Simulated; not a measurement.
Species: C4H10N, charge 0, multiplicity 2. It need not be the lowest isomer of its formula. SMILES: CC[N]CC
Coordinates optimised at B3LYP-D3(BJ)/def2-TZVP:
```xyz
15

C      2.3759    -0.7073    -0.1009
C      1.2525     0.3134    -0.0015
N     -0.0423    -0.3065    -0.0222
C     -1.1214     0.6360     0.0704
C     -2.4801    -0.0473     0.0462
H      2.3276    -1.4102     0.7318
H      2.2924    -1.2778    -1.0268
H      3.3510    -0.2168    -0.0835
H      1.3233     1.0430    -0.8256
H      1.3583     0.9116     0.9189
H     -1.0089     1.2334     0.9906
H     -1.0439     1.3647    -0.7539
H     -2.5716    -0.7443     0.8802
H     -2.6069    -0.6119    -0.8784
H     -3.2863     0.6854     0.1175
```
Charge 0, spin multiplicity 2.


Wanted: enthalpy of formation at 298 K (from the atomisation energy, B3LYP-D3(BJ)/def2-TZVP harmonic zero-point and thermal terms from the program, and the atoms' enthalpies of formation in the G2/97 table; no spin-orbit terms, and no core term in the frozen-core levels), in kJ/mol. Cores are frozen in the correlated levels unless marked. UHF or UKS for open shells. Spin-orbit coupling is left out. Non-relativistic unless marked X2C. The coupled-cluster limit lacks core correlation, which all-electron functionals hold. CBS(X,Y): correlation extrapolated as X^-3; Hartree-Fock from the larger set.

| level | program | enthalpy of formation at 298 K (kJ/mol) |
|---|---|---|
| HF/6-31G* | unnamed code | 1566.3 |
| HF/cc-pVTZ | unnamed code | 1559.4 |
| revPBE/def2-TZVPD | unnamed code | 183.9 |
| r2SCAN-D3(BJ)/def2-TZVPD | unnamed code + dftd3 | 85.2 |
| r2SCAN-D4/def2-TZVPD | unnamed code + dftd4 | 86.3 |
| PBE0/def2-TZVPD | unnamed code | 74.8 |
| r2SCAN0-D4/def2-TZVPD | unnamed code + dftd4 | 143.3 |
| B2GP-PLYP-D3(BJ)/def2-TZVPD | unnamed code + dftd3 | 171.9 |
| B2GP-PLYP/def2-TZVPD | unnamed code | 184.7 |
| B2PLYP-D3(BJ)/def2-TZVPD | unnamed code + dftd3 | 149.0 |
| B2PLYP-D4/def2-TZVPD | unnamed code + dftd4 | 151.3 |
| RPA@PBE/cc-pVTZ | unnamed code | 442.2 |
| MP2/cc-pVQZ | unnamed code | 135.0 |
| RI-MP2/cc-pVQZ | unnamed code | 135.6 |
| RI-MP2/CBS(cc-pVTZ,cc-pVQZ) | unnamed code | 82.2 |
| CCSD/cc-pVDZ | unnamed code | 558.7 |
| CCSD/CBS(cc-pVTZ,cc-pVQZ) | unnamed code | 189.8 |
| CCSD(T)/6-31G | unnamed code | 893.5 |
| CCSD(T)/6-31G* | unnamed code | 607.7 |
| X2C-CCSD(T)/cc-pVTZ-DK | unnamed code | 245.8 |
| CCSD(T)/CBS(cc-pVTZ,cc-pVQZ) | unnamed code | 115.0 |
